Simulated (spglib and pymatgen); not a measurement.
```cif
data_Ce12P24Pd80
_chemical_formula_sum 'Ce12 P24 Pd80'
_space_group_name_H-M_alt 'Fm-3m'
_space_group_IT_number 225
_space_group_name_Hall '-F 4 2 3'
_cell_length_a 12.30409
_cell_length_b 12.30409
_cell_length_c 12.30409
_cell_angle_alpha 90.000
_cell_angle_beta 90.000
_cell_angle_gamma 90.000
loop_
_atom_site_label
_atom_site_type_symbol
_atom_site_symmetry_multiplicity
_atom_site_Wyckoff_symbol
_atom_site_fract_x
_atom_site_fract_y
_atom_site_fract_z
_atom_site_occupancy
Ce1 Ce 8 c 0.25000 0.25000 0.25000 1
Ce2 Ce 4 a 0.00000 0.00000 0.00000 1
P1 P 24 e 0.00000 0.00000 0.26329 1
Pd1 Pd 32 f 0.38584 0.38584 0.38584 1
Pd2 Pd 48 h 0.00000 0.17304 0.17304 1
```

Problem. Do the factor-group analysis of the Γ-point phonons.

Solution. Point group m-3m, 29 atoms in the primitive cell, 87 modes. Γ = 3A1g + A2g + 4Eg + 4T1g + 6T2g + 2A2u + 2Eu + 9T1u + 4T2u. Acoustic: T1u. IR active: 8T1u. Raman active: 3A1g + 4Eg + 6T2g. Silent: A2g + 4T1g + 2A2u + 2Eu + 4T2u. (Labels as in phonopy's character tables, standard setting.)

Structure: Materials Project mp-1214002, relaxed with DFT. By spglib and pymatgen, symprec 0.01 Å.
